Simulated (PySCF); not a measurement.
Gas-phase reaction: 2 TaCl3NH + 3 Cl = TaCl4NH2 + N + TaCl5

Computed with PySCF and rigid-rotor harmonic-oscillator thermochemistry at 1 bar. † marks an energy on the PBE0/def2-TZVP geometry and frequencies; other levels use their own. MP2 and CCSD(T) freeze the core. Open shells (unrestricted): Cl (multiplicity 2), N (multiplicity 4); the rest are closed-shell singlets. Spin-orbit splitting is ignored; it lowers the true energy and changes the entropy of Cl. Ta: scalar-relativistic def2 core potential, no spin-orbit coupling. TaCl3NH, TaCl4NH2: computed as isolated molecules; such fragments, hydroxides, amides, oligomers or adducts are transient or little studied in the gas. MP2 isn't extrapolated to the basis-set limit. CCSD(T) isn't extrapolated to the basis-set limit.

```csv
level,"ΔH°(298 K), kJ"
CCSD(T)/def2-SVP†,-333
HF/def2-TZVP†,-375
MP2/def2-SVP†,-309
MP2/def2-TZVPP†,(withheld)
PBE/def2-SVP,-379
PBE/def2-TZVP†,-363
PBE0/def2-QZVP†,(withheld)
PBE0/def2-TZVP,(withheld)
r2SCAN/def2-TZVP†,(withheld)
ωB97M-V/def2-TZVP†,-391
ωB97X-V/def2-TZVP†,-373
```

Some entries are withheld; supply them.


- MP2/def2-TZVPP†, ΔH°(298 K), kJ: -360
- PBE0/def2-QZVP†, ΔH°(298 K), kJ: -379
- PBE0/def2-TZVP, ΔH°(298 K), kJ: -377
- r2SCAN/def2-TZVP†, ΔH°(298 K), kJ: -424
